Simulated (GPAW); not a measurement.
## Core-hole calculation of the N K edge in wurtzite (GaN)₁₋ₓ(InN)ₓ at x = 0.5

What does the N K edge look like in wurtzite (GaN)₁₋ₓ(InN)ₓ at x = 0.5?

Method: X-ray absorption from dipole matrix elements to empty bands, plane-wave PAW LDA, in GPAW 26.7.0.

### Step 1. The structure

The cell holds 16 atoms: 4 Ga, 8 N and 4 In. Cell: a = 6.734 Å, b = 5.832 Å, c = 5.444 Å, α = 90.0°, β = 90.0°, γ = 90.0°. 16-atom wurtzite cell, 4 of 8 Ga sites taken by In at random, lattice constants typed for the ends and interpolated (Vegard).

As a file:

```xyz
16
Lattice="6.7340 0.0000 0.0000 0.0000 5.8318 0.0000 0.0000 0.0000 5.4440" Properties=species:S:1:pos:R:3 pbc="T T T"
Ga    6.7187    0.0034    5.4250
N     6.7180    1.9533    0.6765
Ga    6.7295    1.9193    2.7281
N     6.7301    0.0149    3.3877
Ga    1.6926    2.9200    0.0071
N     1.6630    4.8871    0.6644
In    1.6886    4.8617    2.7226
N     1.6892    2.9223    3.3981
In    3.3649    0.0064    5.4332
N     3.3639    1.9439    0.6534
In    3.3706    1.9561    2.7343
N     3.3675    0.0002    3.4003
Ga    5.0644    2.9240    0.0142
N     5.0486    4.8631    0.6688
In    5.0427    4.8577    2.7312
N     5.0715    2.8955    3.3777
```

### Step 2. Relaxation

Bond lengths around the absorber set the edge shape, so the atoms are relaxed before any spectrum.

The input, relax.py:

```python
import numpy as np
from ase import Atoms
from ase.parallel import parprint, paropen
from gpaw import GPAW, PW, FermiDirac, Mixer, MixerDif, setup_paths
from ase.optimize import BFGS

atoms = Atoms('GaNGaNGaNInNInNInNGaNInN',
    cell=[[6.734, 0, 0],
     [0, 5.831815, 0],
     [0, 0, 5.444]],
    scaled_positions=[[0.997722, 0.000584, 0.996505],
     [0.997622, 0.334945, 0.124271],
     [0.999335, 0.329102, 0.50112],
     [0.999416, 0.002547, 0.622285],
     [0.251351, 0.500699, 0.001312],
     [0.246959, 0.838006, 0.122039],
     [0.25075, 0.833649, 0.500107],
     [0.250841, 0.501103, 0.624186],
     [0.499685, 0.001094, 0.998009],
     [0.499543, 0.333332, 0.120014],
     [0.500542, 0.335419, 0.50226],
     [0.500075, 0.00003, 0.624599],
     [0.752067, 0.501394, 0.002615],
     [0.749715, 0.833887, 0.122849],
     [0.748843, 0.832964, 0.501696],
     [0.753125, 0.496499, 0.620438]],
    pbc=True)
atoms.calc = GPAW(legacy_gpaw=True, mode=PW(500, force_complex_dtype=True), xc='LDA', setups={},
    kpts={'size': (3, 3, 3), 'gamma': True}, occupations=FermiDirac(0.08),
    charge=0, mixer=Mixer(0.1, 5, 50), maxiter=150,
    convergence={'density': 0.0001, 'eigenstates': 1e-6}, txt='relax.txt')
steps = []
opt = BFGS(atoms, logfile='-')
opt.attach(lambda: steps.append([atoms.get_potential_energy(), float(np.linalg.norm(atoms.get_forces(), axis=1).max())]))
done = opt.run(fmax=0.05, steps=30)
out = dict(done=bool(done), steps=steps, frac=atoms.get_scaled_positions().tolist())
import json
with paropen('out.json', 'w') as f:
    json.dump(out, f)
```

The run is started by

```bash
$ OMP_NUM_THREADS=1 mpirun -n 4 gpaw python relax.py
```

Numbers of over 12 decimals in the logs are rounded to 6 here.

What it wrote:

```text
Input parameters:
  convergence: {density: 0.0001,
                eigenstates: 1e-06}
  kpts: {gamma: True,
         size: (3, 3, 3)}
  maxiter: 150
  mixer: {backend: pulay,
          beta: 0.1,
          method: separate,
          nmaxold: 5,
          weight: 50}
  mode: {ecut: 500.0,
         force_complex_dtype: True,
         name: pw}
  occupations: {fixmagmom: False,
                name: fermi-dirac,
[...]
Forces in eV/Ang:
[...]
14 In    0.00828   -0.00184   -0.01250
 15 N    -0.03705    0.00153   -0.01448
Step     Time          Energy          fmax
BFGS:    0 00:51:03      -99.463269        2.511653
BFGS:    1 00:51:28      -99.912878        1.891470
BFGS:    2 00:51:57     -100.597746        0.702767
BFGS:    3 00:52:17     -100.636892        0.526176
[...]
BFGS:   10 00:54:15     -100.686620        0.182388
BFGS:   11 00:54:33     -100.691624        0.039808
[key lines of the parts left out:]
Converged after 7 iterations.
Dipole moment: (0.146670, -0.703720, -7.786316) |e|*Ang
Free energy:   -100.691624
Fermi level: 6.57080
```

Run time: 4.1 min. Hardware: 4 MPI ranks of Arm Neoverse V1, shared host; peak memory 0.32 GiB.

In 11 steps the energy fell by 1229 meV (energies extrapolated to zero smearing) and the largest force to 0.040 eV/Å. Atom 10 (N; the text counts from 1, the script from 0) is among those that moved most, by 0.18 Å.

### Step 3. Ground state of the crystal

The ground state comes first: it tells whether the system has a gap, which decides how the excited electron is treated.

The input, scf.py:

```python
import numpy as np
from ase import Atoms
from ase.parallel import parprint, paropen
from gpaw import GPAW, PW, FermiDirac, Mixer, MixerDif, setup_paths
from gpaw.test import gen
setup_paths.insert(0, '.')
gen('N', name='nch1s', xcname='LDA', corehole=(1, 0, 0), write_xml=True)
from gpaw.mpi import world
world.barrier()

atoms = Atoms('GaNGaNGaNInNInNInNGaNInN',
    cell=[[6.734, 0, 0],
     [0, 5.831815, 0],
     [0, 0, 5.444]],
    scaled_positions=[[0.9995705, 0.0064749, 0.9996059],
     [0.9999579, 0.3288882, 0.1334228],
     [0.0002196, 0.332219, 0.5030895],
     [0.9998197, 0.0245064, 0.6401847],
     [0.2396896, 0.4988431, 0.9996652],
     [0.2320154, 0.8242788, 0.1062433],
     [0.2390201, 0.8300207, 0.5003221],
     [0.2328078, 0.4898046, 0.6379603],
     [0.4994885, 0.0002, 0.0014318],
     [0.4999143, 0.3604454, 0.1048353],
     [0.5002392, 0.3417006, 0.5018953],
     [0.4997996, 0.9954619, 0.6107038],
     [0.7601038, 0.4988225, 0.9997695],
     [0.7670996, 0.824435, 0.1061805],
     [0.7605712, 0.8299533, 0.5002841],
     [0.7675397, 0.4898968, 0.6381945]],
    pbc=True)
atoms.calc = calc = GPAW(legacy_gpaw=True, mode=PW(500, force_complex_dtype=True), xc='LDA', setups={3: 'nch1s'},
    kpts={'size': (4, 4, 5), 'gamma': True}, occupations=FermiDirac(0.05),
    charge=0, mixer=Mixer(0.1, 5, 50), maxiter=150,
    convergence={'density': 0.0001, 'eigenstates': 1e-6}, txt='scf.txt')
energy = atoms.get_potential_energy() + calc.get_reference_energy()
ef = calc.get_fermi_level()
out = dict(energy=energy, fermi=ef, forces=atoms.get_forces().tolist())
parprint(f'all-electron energy {energy:.4f} eV, Fermi level {ef:.4f} eV')
ev = np.array([[calc.get_eigenvalues(k, s) for k in range(len(calc.get_ibz_k_points()))] for s in range(calc.get_number_of_spins())])
out['homo'], out['lumo'], out['counts'] = ev[ev < ef].max(), ev[ev > ef].min(), sorted(set((ev < ef).sum((0, 2)).tolist()))
out['filled'] = (ev[:, 0] < ef).sum(1).tolist()
import json
with paropen('out.json', 'w') as f:
    json.dump(out, f)
```

The run is started by

```bash
$ OMP_NUM_THREADS=1 mpirun -n 4 gpaw python scf.py
```

What it wrote:

```text
Input parameters:
  convergence: {density: 0.0001,
                eigenstates: 1e-06}
  kpts: {gamma: True,
         size: (4, 4, 5)}
  maxiter: 150
  mixer: {backend: pulay,
          beta: 0.1,
          method: separate,
          nmaxold: 5,
          weight: 50}
  mode: {ecut: 500.0,
         force_complex_dtype: True,
         name: pw}
  occupations: {fixmagmom: False,
                name: fermi-dirac,
                width: 0.05}
  setups: {3: nch1s}

Initialize ...

[... PAW data sets ...]

Reference energy: -862336.381647  # eV

Spin-paired calculation

[... convergence settings ...]
Symmetries present (total): 1
  [... symmetry matrices ...]

80 k-points: 4 x 4 x 5 Monkhorst-Pack grid + [1/8,1/8,0.000000]
42 k-points in the irreducible part of the Brillouin zone
       k-points in crystal coordinates                weights
   0:     0.00000000    0.00000000    0.00000000          1/80
   1:     0.00000000    0.00000000    0.20000000          2/80
   2:     0.00000000    0.00000000    0.40000000          2/80
   3:     0.00000000    0.25000000   -0.40000000          2/80
   4:     0.00000000    0.25000000   -0.20000000          2/80
   5:     0.00000000    0.25000000    0.00000000          2/80
   6:     0.00000000    0.25000000    0.20000000          2/80
   7:     0.00000000    0.25000000    0.40000000          2/80
   8:     0.00000000    0.50000000    0.00000000          1/80
   9:     0.00000000    0.50000000    0.20000000          2/80
          ...
  41:     0.50000000    0.50000000    0.40000000          2/80

Wave functions: Plane wave expansion
  Cutoff energy: 500.000 eV
  Number of coefficients (min, max): 5368, 5450
  Pulay-stress correction: 0.000000 eV/Ang^3 (de/decut=0.000000)
  Using FFTW library
  Wavefunction extrapolation:
    Improved wavefunction reuse through dual PAW basis

Occupation numbers: Fermi-Dirac:
  width: 0.0500  # eV

Eigensolver
   Davidson(niter=2)

Densities:
  Coarse grid: 35*32*30 grid
  Fine grid: 70*64*60 grid
  Total Charge: 0.000000

Density mixing:
  Method: separate
  Backend: pulay
  Linear mixing parameter: 0.1
  old densities: 5
  Width of damping distribution: 1.1
  Damping of long wavelength oscillations: 50

[... Hamiltonian set-up ...]
Number of atoms: 16
Number of atomic orbitals: 84
Number of bands in calculation: 67
Number of valence electrons: 104
Bands to converge: occupied

... initialized

Initializing position-dependent things.

Density initialized from atomic densities
Creating initial wave functions:
  67 bands from LCAO basis set

Positions:
   0 Ga     6.731108    0.037760    5.441855    ( 0.0000,  0.0000,  0.0000)
   1 N      6.733716    1.918015    0.726354    ( 0.0000,  0.0000,  0.0000)
   2 Ga     0.001479    1.937440    2.738819    ( 0.0000,  0.0000,  0.0000)
   3 N      6.732786    0.142917    3.485166    ( 0.0000,  0.0000,  0.0000)
   4 Ga     1.614070    2.909161    5.442177    ( 0.0000,  0.0000,  0.0000)
   5 N      1.562392    4.807041    0.578389    ( 0.0000,  0.0000,  0.0000)
   6 In     1.609561    4.840527    2.723754    ( 0.0000,  0.0000,  0.0000)
[...]
13 N      5.165649    4.807952    0.578047    ( 0.0000,  0.0000,  0.0000)
  14 In     5.121686    4.840134    2.723547    ( 0.0000,  0.0000,  0.0000)
  15 N      5.168612    2.856988    3.474331    ( 0.0000,  0.0000,  0.0000)

Unit cell:
           periodic     x           y           z      points  spacing
  1. axis:    yes    6.734000    0.000000    0.000000    35     0.1924
  2. axis:    yes    0.000000    5.831815    0.000000    32     0.1822
  3. axis:    yes    0.000000    0.000000    5.444000    30     0.1815

  Lengths:   6.734000   5.831815   5.444000
  Angles:   90.000000  90.000000  90.000000

Effective grid spacing dv^(1/3) = 0.1853

iter:   1  -114.355319
iter:   2  -107.387453   -1.01  -0.77
iter:   3  -101.068597   -0.54  -0.89
iter:   4  -100.869704   -1.60  -1.31
iter:   5  -100.726531   -2.58  -1.65
iter:   6  -100.718774   -3.55  -2.50
iter:   7  -100.717867c  -4.02  -2.70
iter:   8  -100.717984c  -4.43  -2.85
iter:   9  -100.718557c  -4.07  -3.04
iter:  10  -100.717551c  -4.51  -3.02
iter:  11  -100.717464c  -5.59  -3.36
iter:  12  -100.717470c  -5.82  -3.63
iter:  13  -100.717446c  -6.10c -3.83
iter:  14  -100.717443c  -6.82c -4.17c

Converged after 14 iterations.

Dipole moment: (0.146750, -0.702039, -7.790369) |e|*Ang

Energy contributions relative to reference atoms: (reference = -862336.381647)

Kinetic:       +187.355067
Potential:     -161.074453
External:        +0.000000
XC:            -126.771493
Entropy (-ST):   -0.000245
Local:           -0.226442
SIC:             +0.000000
--------------------------
Free energy:   -100.717566
Extrapolated:  -100.717443

Showing only first 2 kpts
 Kpt  Band  Eigenvalues  Occupancy
  0    50      6.24379    1.99620
  0    51      6.31738    1.98354
  0    52      6.76252    0.03226
  0    53      9.38386    0.00000

  1    50      6.15645    1.99934
  1    51      6.22681    1.99729
  1    52      7.80800    0.00000
  1    53      9.42669    0.00000

Fermi level: 6.55698

Gap: 0.445 eV
Transition (v -> c):
  (s=0, k=0, n=51, [0.00, 0.00, 0.00]) -> (s=0, k=0, n=52, [0.00, 0.00, 0.00])
No difference between direct/indirect transitions

Forces in eV/Ang:
  0 Ga    0.00660    0.00162    0.02074
  1 N    -0.00390    0.03307   -0.01333
  2 Ga   -0.01468    0.00477    0.01013
  3 N    -0.00096   -0.01655   -0.03085
  4 Ga    0.00510   -0.02550    0.01967
  5 N     0.03828    0.01341    0.00137
  6 In   -0.01503   -0.01386   -0.00791
[...]
13 N    -0.02922    0.00440    0.00467
 14 In    0.01745   -0.00490   -0.00556
 15 N    -0.03720   -0.00060   -0.02553
Scalar-relativistic atomic LDA calculation for N (Nitrogen, Z=7)
Core hole in 1s state (1s occupation: 2.0)
300 radial gridpoints.
|------------------------------------------------|
|------------------------------------------------|
[... the atom generator's iteration count ...]

Energy contributions:
-------------------------
Kinetic:      +53.816217
XC:            -6.142385
Potential:   -101.727472
-------------------------
Total:        -54.053639

state      eigenvalue         ekin         rmax
-----------------------------------------------
1s^2.0 :   -14.019608    21.782698        0.149
2s^2.0 :    -0.676924     2.368146        1.016
2p^3.0 :    -0.265967     1.838177        0.965
-----------------------------------------------
(units: Bohr and Hartree)

Generating PAW setup
Kinetic energy of the core from tauc = 43.592016
Cutoffs:
rc(s)=1.140
rc(p)=1.000
rc(d)=1.090
rc(vbar)=1.120
rc(comp)=1.090
rc(nct)=1.140

Kinetic energy of the core states: 43.565395
Charge: 0.0
Core electrons: 2.0
Valence electrons: 5.0
Pseudo-core charge: 0.013034
Shape function alpha=8.417
Pseudo-electron charge 5.012684
state    eigenvalue         norm
--------------------------------
2s(2) :    -0.676924     1.071713
*s    :     0.323076
2p(3) :    -0.265967     0.952074
*p    :     0.734033
*d    :     0.000000
--------------------------------

Diagonalizing with gridspacing h=0.050

state   all-electron     PAW
-------------------------------
2s:      -0.676924    -0.677975
2p:      -0.265967    -0.268121
*d:                    0.048644
*f:                    0.076426
-------------------------------
all-electron energy -862437.0991 eV, Fermi level 6.5570 eV
```

The job ended after 1.8 min (4 MPI ranks; peak memory 0.38 GiB).

The mesh shows a gap of 0.45 eV. The excited electron is kept all the same, so that all members of the series, with or without a gap, are treated alike.

### Step 4. Cell without a hole, the energy reference

The photon energy needs a difference of total energies, so the cell and mesh of the coming hole run are first run without a hole.

scf.py: that of step 3 with these lines changed.

```diff
@@ -32,3 +32,3 @@
 atoms.calc = calc = GPAW(legacy_gpaw=True, mode=PW(500, force_complex_dtype=True), xc='LDA', setups={3: 'nch1s'},
-    kpts={'size': (4, 4, 5), 'gamma': True}, occupations=FermiDirac(0.05),
+    kpts={'size': (3, 3, 3), 'gamma': True}, occupations=FermiDirac(0.02),
     charge=0, mixer=Mixer(0.1, 5, 50), maxiter=150,
```

What it wrote:

```text
Input parameters:
  convergence: {density: 0.0001,
                eigenstates: 1e-06}
  kpts: {gamma: True,
         size: (3, 3, 3)}
  maxiter: 150
  mixer: {backend: pulay,
          beta: 0.1,
          method: separate,
          nmaxold: 5,
          weight: 50}
  mode: {ecut: 500.0,
         force_complex_dtype: True,
         name: pw}
  occupations: {fixmagmom: False,
                name: fermi-dirac,
[...]
2s(2) :    -0.676924     1.071713
*s    :     0.323076
2p(3) :    -0.265967     0.952074
*p    :     0.734033
*d    :     0.000000
--------------------------------

Diagonalizing with gridspacing h=0.050

state   all-electron     PAW
-------------------------------
2s:      -0.676924    -0.677975
2p:      -0.265967    -0.268121
*d:                    0.048644
*f:                    0.076426
-------------------------------
all-electron energy -862437.0723 eV, Fermi level 6.5434 eV
[key lines of the parts left out:]
Converged after 15 iterations.
Dipole moment: (0.146744, -0.705195, -7.786103) |e|*Ang
Free energy:   -100.690619
Fermi level: 6.54337
```

Run time: 44 s. Hardware: 4 MPI ranks; peak memory 0.31 GiB.

Reference energy: -862437.072 eV with the cores included.

[end of part 1 of 3]

[Banner, clock and machine lines of the logs are left out without a mark of their own.]

[Logs are printed without paths, hosts, clocks, repeated set-up lines and the standing remarks that a program may print on its own settings, such as how far it seeks lower states.]

[Hosts, paths, dates, database ids (printed as entryN), source tags and the programs' standing remarks are cut or masked in the printed files.]

[Lists of maxima count a maximum above −3 eV only where it reaches 4 % of the highest in the window and stands out from its surroundings by 2 % of it (1.5 % where it reaches 55 %); shoulders and weaker maxima are passed over, and of the rest the first, up to two pre-edge ones and the few strongest are named.]
